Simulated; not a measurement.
Output of an unnamed-code run (abridged):

```
WARN dft: RAYON_NUM_THREADS=1 ignored (pool sized by the plan → 1); use --threads N
Pseudopotentials: kind: paw
Pseudopotential: B, paw, valence charge 3
Pseudopotential: As, paw, valence charge 15
Crystal: 2 atoms, lattice volume = 27.059 Å³
Basis set: ecut = 420 eV, 531 PW (Γ), exchange–correlation on 48×48×48 points (8 copies of the dense FFT grid, shifted against one another)
Bands: 13, of which v1, the nominal top of the filled ones, is band 9 counted from 1 (8 counted from 0)
Symmetry: 24 space group operations
Space group: F-43m (ITA 216), of the structure as read, at distance tolerance 3.0e-5 Å
k-points: 35 of 729 (time reversal used)
Initial density: superposition of atomic densities (chi_scale 0.1, normalization cell, long waves kept (reshape's long-wave potential 0.00 eV rms))
Initial wavefunctions: pseudopotential atomic-orbital guess
Eigensolver: davidson
Functional: x = pbe(κ = 0.804, μ = 0.2195149727645171), c = pbe(β = 0.06672455060314922)
SCF iter   1: F=—  HF=-5012.752527 eV  |F-HF|=—  |Δ(HF+E_count)|=         —  Δρ=7.89e-2  dr2=2.19e0  ethr=3.10e-3  ⟨swp⟩=5.7  Hψ=2543  notcnv=0
all-band conjugate gradients solve this SCF's bands
preconditioner: auto → none
SCF iter   2: F=—  HF=-5012.133356 eV  |F-HF|=—  |Δ(HF+E_count)|=   6.19e-1  Δρ=2.59e-2  dr2=1.56e-1  ethr=3.10e-3  ⟨swp⟩=2.9  Hψ=1061  notcnv=0
SCF iter   3: F=—  HF=-5012.103008 eV  |F-HF|=—  |Δ(HF+E_count)|=   3.03e-2  Δρ=1.13e-2  dr2=2.30e-2  ethr=8.66e-4  ⟨swp⟩=2.7  Hψ=829  notcnv=0
SCF iter   4: F=—  HF=-5012.102965 eV  |F-HF|=—  |Δ(HF+E_count)|=   4.36e-5  Δρ=4.69e-3  dr2=4.69e-3  ethr=1.28e-4  ⟨swp⟩=2.9  Hψ=808  notcnv=0
SCF iter   5: F=—  HF=-5012.102150 eV  |F-HF|=—  |Δ(HF+E_count)|=   8.15e-4  Δρ=1.05e-3  dr2=2.26e-4  ethr=2.61e-5  ⟨swp⟩=3.1  Hψ=911  notcnv=0
SCF iter   6: F=—  HF=-5012.102163 eV  |F-HF|=—  |Δ(HF+E_count)|=   1.33e-5  Δρ=1.32e-4  dr2=3.38e-6  ethr=1.26e-6  ⟨swp⟩=2.9  Hψ=789  notcnv=0
SCF iter   7: F=—  HF=-5012.102164 eV  |F-HF|=—  |Δ(HF+E_count)|=   6.10e-7  Δρ=7.90e-6  dr2=1.24e-8  ethr=5.56e-10  ⟨swp⟩=3.9  Hψ=2182  notcnv=0
SCF iter   8: F=-5012.102164 eV  HF=-5012.102164 eV  |F-HF|=1.46e-11  |Δ(HF+E_count)|=   2.27e-8  Δρ=4.62e-7  dr2=5.43e-11  ethr=6.87e-11  ⟨swp⟩=2.1  Hψ=1482  notcnv=0
SCF 1 converged in 8 iterations: F = -5012.102164 eV  dr2 = 5.43e-11
SCF converged after 8 iterations
Free energy (F): -5012.102164 eV
Harris-Foulkes:  -5012.102164 eV  (|F-HF|=1.46e-11)
Internal energy: -5012.102164 eV  (E = F + TS)
E sigma→0 (E₀):  -5012.102164 eV
Fermi energy:    11.417892 eV
--- Per-component energies (eV) ---
  E_band       = -216.383870
  E_kinetic    = 147.237884
  E_local      = -1948.264439  (includes V_loc(G=0)·N_el)
  E_nonlocal   = -384.205582
  E_hartree    = 1098.936024
  E_xc         = -103.493592
  E_vxc        = -112.825932  (∫ρ·V_xc dr)
  E_paw        = -2092.430939  (= ΣΔE_a)
  E_vpaw       = -116.197657  (= ΣTr[D̂ρ^β])
  E_aug_tail   = 0.000001  (compensation charges beyond the density's cutoff)
  E_ewald      = -1729.881519
  E_smearing   = -0.000000  (= −TS)
  E_closure    = 0.000000  (closes the sum)
  Σ components = -5012.102164   (vs F -5012.102164, Δ=0.00e0)
--- Forces (eV/Å), atoms counted from 1 ---
  atom   1  B      0.00000000    -0.00000000    -0.00000000
  atom   2  As     0.00000000    -0.00000000     0.00000000
  max |Σ_I F_I| component: 4.56e-16 eV/Å
--- Stress (GPa, compression-positive) ---
        3.800942       0.000000      -0.000000
        0.000000       3.800942       0.000000
       -0.000000       0.000000       3.800942
  P = ⅓ Tr σ = 3.8009 GPa (38.009 kbar)
  The stress holds the Pulay correction. Without it, at fixed plane waves, as pw.x and ABINIT print it: P = 3.7163 GPa
--- Band table (eV; the first three rows and the last of 35) ---
  k-point 0: bands = ["-25.0194", "-25.0194", "-25.0194", "-24.9973", "-24.9973", "-4.6546", "10.8117", "10.8117", "10.8117", "14.1001", "14.1001", "14.1001", "15.5711"]
  k-point 1: bands = ["-25.0190", "-25.0185", "-25.0185", "-24.9972", "-24.9972", "-4.4508", "9.1626", "10.4483", "10.4483", "14.2520", "14.5795", "14.5795", "16.6065"]
  k-point 2: bands = ["-25.0181", "-25.0163", "-25.0163", "-24.9968", "-24.9968", "-3.8527", "6.5064", "9.8041", "9.8041", "13.9907", "15.3543", "15.3543", "18.3813"]
  k-point 34: bands = ["-25.0166", "-25.0116", "-25.0039", "-24.9999", "-24.9941", "-0.4718", "2.8364", "5.1609", "6.0586", "15.6930", "16.4377", "17.2346", "19.2851"]
```

The structure:

```xyz
2
Lattice="0.0000 2.3828 2.3828 2.3828 0.0000 2.3828 2.3828 2.3828 0.0000" Properties=species:S:1:pos:R:3 pbc="T T T"
B      0.0000     0.0000     0.0000
As     1.1914     1.1914     1.1914
```

### Question
What input produced this log?

### Answer
Other spellings and defaults could give the same log, and not every line can be read from it. The input that was run (DFT, PBE, plane waves, PAW files):

Input for the unnamed code:
```yaml
# BAs
crystal:
  lattice:
    - [0.000000, 2.382830, 2.382830]
    - [2.382830, 0.000000, 2.382830]
    - [2.382830, 2.382830, 0.000000]
  atoms:
    - { symbol: B, position: [0.000000, 0.000000, 0.000000] }
    - { symbol: As, position: [0.250000, 0.250000, 0.250000] }
basis:
  ecutwfc: 420.0
kpoints:
  mp_grid: { grid: [9, 9, 9] }
hamiltonian:
  xc: pbe
  pseudopotentials: { paw: { folder: ./paw }, kind: paw }
scf:
  occupations: { method: fermi_dirac, width: 0.02 }
output:
  forces: true
  eigenvalues: true
  stress: true
```

The starting cell has typed, rounded lattice constants, without a prior relaxation at this level. Its lattice was rescaled by up to half a per cent. With a pressure of about 4 GPa the cell is away from its equilibrium volume at this level. The unnamed code's pressure includes its estimate of the finite-basis (Pulay) stress.

The unnamed code is a quantum-chemistry and plane-wave program.
